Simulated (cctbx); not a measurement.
# Resonant diffraction in AgTeMo

Space group P2/c (no. 13), a = 7.9110 Å, b = 3.8840 Å, c = 9.3400 Å, α = 90.00°, β = 124.66°, γ = 90.00°.

```
atom  mult.       x       y       z  Ueq (Å²)
 Te1      4  0.1741  0.0103  0.6990    0.0130
 Ag1      2       0  0.4998     1/4    0.0075
 Ag2      2     1/2       0     1/2    0.0068
 Mo1      4  0.6660  0.4997  0.9387    0.0092
```

This is a model crystal, built by substitution and not relaxed, with assumed displacement parameters.

Calculated with cctbx: free-atom f′ and f″ from the Sasaki tables, no fine structure; amplitudes in electrons.

```
E (eV)  F 0 1 1  F 0 1 0  F 2 1 0  F 1 1 1
 19400     10.4     43.3     31.7      8.2
 19750     10.4     46.3     33.1      8.1
 19880     10.4     49.0     34.4      8.1
 19940     10.4     51.6     35.7      8.1
 19970     10.4     54.3     37.0      8.1
 19985     10.4     56.9     38.3      8.1
 19992     10.4     59.3     39.4      8.1
 19996     10.4     61.8     40.7      8.1
 20004     10.4     63.8     41.5      8.1
 20008     10.4     60.7     40.0      8.1
 20015     10.4     58.0     38.6      8.1
 20030     10.4     55.1     37.2      8.1
 20060     10.4     52.3     35.8      8.1
 20150     10.4     48.5     34.0      8.1
 20400     10.3     44.3     31.9      8.1
```

**Question.** Which edge is crossed, and why do the reflections move as they do?

The K edge of Mo. The edge is at 20000 eV. f′ of Mo falls from -4.6 e at 19880 eV to -7.8 e at 4 eV below it, and f″ steps from 0.54 to 3.69 e across it. Over that approach |F| changes by +0 % (0 1 1), +26 % (0 1 0), +18 % (2 1 0) and +0 % (1 1 1): a reflection falls where Mo scatters in phase with the total and rises where it scatters against it; it hardly moves where the Mo term is small or cancels by symmetry. Above the edge the larger f″ enters the imaginary part, where it can add to or cancel the other atoms' f″. The structure is centrosymmetric, so Friedel mates stay equal.

Cost of the run (cctbx, resonant scattering, AgTeMo): 0.22 s of wall time on 1 thread of Arm Neoverse V2, shared host.

[Logs are printed without paths, hosts, clocks, repeated set-up lines and the standing remarks that a program may print on its own settings, such as how far it seeks lower states.]
